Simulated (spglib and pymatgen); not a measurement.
## NdB6 in Pm-3m

Space group Pm-3m (No. 221); a = 4.130 Å, b = 4.130 Å, c = 4.130 Å, α = 90.00°, β = 90.00°, γ = 90.00°

```
atom  site  symmetry       x       y       z
----  ----  --------  ------  ------  ------
Nd      1a      m-3m  0.0000  0.0000  0.0000
B       6f      4m.m  0.1999  0.5000  0.5000
```

### Question
Describe the stacking of atomic layers parallel to (001) and the surface mesh of an ideal cut.

### Answer
Surface mesh 4.130 Å × 4.130 Å, angle 90.0°, area 17.05 Å². The stacking repeats (up to a lateral shift) every 4.130 Å. Layers (atoms within 0.1 Å grouped), per mesh:

```tsv
layer	height (Å)	atoms	gap to next (Å)
1	0.00	B4	1.24
2	1.24	B	0.83
3	2.06	Nd	0.83
4	2.89	B	1.24
```

Structure: Materials Project mp-1929, relaxed with DFT. (spglib and pymatgen; tolerance 0.01 Å.)
